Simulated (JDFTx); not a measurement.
ZrOs(100) slab cut from bulk ZrOs (space group Pm-3m, indices of the conventional cell, lattice of the Materials Project entry mp-11541, not re-optimised): 5 atoms in 5 planes, a 1x1 cell of 10.74 Å² (|a| = 3.276, |b| = 3.276 Å), 6.6 Å between the outermost planes, Os outermost, slab composition Zr2Os3, cell height 22.6 Å, 6×6×1 k mesh, Fermi smearing 0.01 Ha, no spin polarisation. Whether this polymorph is the ambient one wasn't checked. Neither spin polarisation nor a larger cell was tried.

Level of theory: PBE, GBRV ultrasoft potentials, plane waves to 20/100 Ha; code: JDFTx (a modified build). Vacuum. The outer atoms relax from bulk positions, keeping the cell's symmetry; the lattice is not PBE's own optimum in this code, and that strain can shift the moves by a few hundredths of an ångström. Input:

```
lattice \
  6.1916687501 0.0000000000 0.0000000000 \
  0.0000000000 6.1916687501 0.0000000000 \
  0.0000000000 0.0000000000 42.7078104165
coords-type Lattice
ion Os 0.0000000000 0.0000000000 -0.1449774340 1
ion Os 0.0000000000 0.0000000000 0.0000000000 0
ion Os 0.0000000000 0.0000000000 0.1449774340 1
ion Zr 0.5000000000 0.5000000000 -0.0724887170 0
ion Zr 0.5000000000 0.5000000000 0.0724887170 0
ion-species pseudo/os_pbe_v1.2.upf
ion-species pseudo/zr_pbe_v1.upf
elec-cutoff 20 100
elec-ex-corr gga-PBE
coulomb-interaction Slab 001
coulomb-truncation-embed 0 0 0
kpoint-folding 6 6 1
elec-smearing Fermi 0.01
lcao-params 10
elec-n-bands 48
electronic-scf nIterations 100 energyDiffThreshold 1e-07
ionic-minimize nIterations 10 energyDiffThreshold 1e-5 knormThreshold 4e-4
dump-name vac.$VAR
dump End State Ecomponents EigStats BandEigs Forces ElecDensity IonicPositions Fillings Kpoints Dtot
```

**Question.** How far do the free atoms of the upper face move along the normal, and how much energy is released?

**Answer.** Os (atom 3) -0.29 Å (positive: outward). The free energy falls by 0.617 eV per cell, 460 mJ/m².
